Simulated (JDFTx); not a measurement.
System: NbRh(001) (P4/mmm bulk; lattice of mp-1963, not re-optimised at this level), 1x1 cell of 5 atoms in 5 planes (Rh outermost, slab composition Nb2Rh3), area 8.16 Å² a face, 7.4 Å between the outermost planes in a cell 23.8 Å high; k mesh 8×8×1, Fermi width 0.01 Ha, no spin polarisation. Whether this polymorph is the ambient one wasn't checked. Neither spin polarisation nor a larger cell was tried.

Profiles through the double layer of this slab, charged, in CANDLE, water, 1 M KCl; PBE, GBRV ultrasoft potentials, plane waves to 20/100 Ha, a modified build of JDFTx. z is the height above the outermost atoms, φ the plane-averaged electrostatic potential energy of an electron (zero in the bulk liquid), ρ_b the bound charge of solvent and ions, s the cavity shape function (0 in the solid, 1 in the liquid).

| z (Å) | n (e/Å³) | s | φ (eV) | ρ_b (10⁻³ e/Å³) |
|---|---|---|---|---|
| 0.81 | 0.2735 | 0.00 | -3.557 | 0.00 |
| 1.27 | 0.0619 | 0.00 | -1.580 | -0.22 |
| 1.72 | 0.0170 | 0.00 | -0.431 | -3.44 |
| 2.17 | 0.0049 | 0.04 | -0.068 | -3.03 |
| 2.63 | 0.0014 | 0.23 | -0.027 | 0.57 |
| 3.08 | 0.0004 | 0.51 | -0.019 | 0.34 |
| 3.53 | 0.0001 | 0.79 | -0.015 | 0.10 |
| 3.99 | 0.0000 | 0.97 | -0.013 | 0.03 |
| 4.44 | 0.0000 | 1.00 | -0.011 | 0.01 |
| 4.89 | 0.0000 | 1.00 | -0.009 | 0.00 |
| 5.35 | 0.0000 | 1.00 | -0.008 | 0.00 |
| 5.80 | 0.0000 | 1.00 | -0.007 | 0.00 |
| 6.25 | 0.0000 | 1.00 | -0.006 | 0.00 |
| 6.71 | 0.0000 | 1.00 | -0.005 | 0.00 |
| 7.16 | 0.0000 | 1.00 | -0.004 | 0.00 |
| 7.61 | 0.0000 | 1.00 | -0.004 | 0.00 |
| 8.07 | 0.0000 | 1.00 | -0.003 | 0.00 |

Q: Is the electrode positively or negatively charged, and roughly by how much?

A: Positively: σ = 4.1 μC/cm² per face. The liquid's bound charge is of the opposite sign overall, and far from the surface φ decays with the screening length (3.0 Å).
